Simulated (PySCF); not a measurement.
Level of theory: PBE-D3(BJ)/def2-TZVP // B3LYP-D3(BJ)/def2-TZVP (PySCF). Gas-phase values, no solvent. 

Reference species (SMILES): `C=BC` (neutral, multiplicity 1).

```yaml
HOMO: -5.08 eV
dipole_moment: 1.67 D
```

Changed species: `B(/[H])=C\C`.

Give the shifts of the HOMO and dipole moment.

the HOMO drops by 0.12 eV, to -5.20 eV; the dipole moment falls by 1.56 D, to 0.11 D.
